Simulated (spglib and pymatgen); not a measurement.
**MnZnGeO4: one structure**

Space group Pnma (No. 62); a = 10.874 Å, b = 6.279 Å, c = 5.026 Å, α = 90.00°, β = 90.00°, γ = 90.00°

```
atom  site  symmetry       x       y       z
----  ----  --------  ------  ------  ------
Mn      4c       .m.  0.2218  0.2500  0.5092
Zn      4a        -1  0.0000  0.0000  0.0000
Ge      4c       .m.  0.4064  0.2500  0.0672
O       8d         1  0.3375  0.0268  0.2295
O       4c       .m.  0.0902  0.7500  0.2156
O       4c       .m.  0.0549  0.2500  0.2678
```

**Question.** List the spots of the zero-order Laue zone for the beam along [010].

**Answer.** one of each Friedel pair, out to 0.44 1/Å (kinematic intensities, thin crystal, no double diffraction; above 0.5 % of the strongest):

| hkl | g (1/Å) | d (Å) | I (%) |
|---|---|---|---|
| 200 | 0.184 | 5.437 | 12 |
| 101 | 0.219 | 4.563 | 0.7 |
| 1 0 -1 | 0.219 | 4.563 | 0.7 |
| 201 | 0.271 | 3.691 | 12 |
| 2 0 -1 | 0.271 | 3.691 | 12 |
| 301 | 0.340 | 2.940 | 100 |
| 3 0 -1 | 0.340 | 2.940 | 100 |
| 400 | 0.368 | 2.718 | 3.1 |
| 002 | 0.398 | 2.513 | 36 |
| 102 | 0.408 | 2.449 | 16 |
| 1 0 -2 | 0.408 | 2.449 | 16 |
| 401 | 0.418 | 2.391 | 28 |
| 4 0 -1 | 0.418 | 2.391 | 28 |
| 202 | 0.438 | 2.281 | 1.0 |
| 2 0 -2 | 0.438 | 2.281 | 1.0 |

Coordinates from mp-1193910 of the Materials Project (computed, not measured). (spglib and pymatgen; tolerance 0.01 Å.)
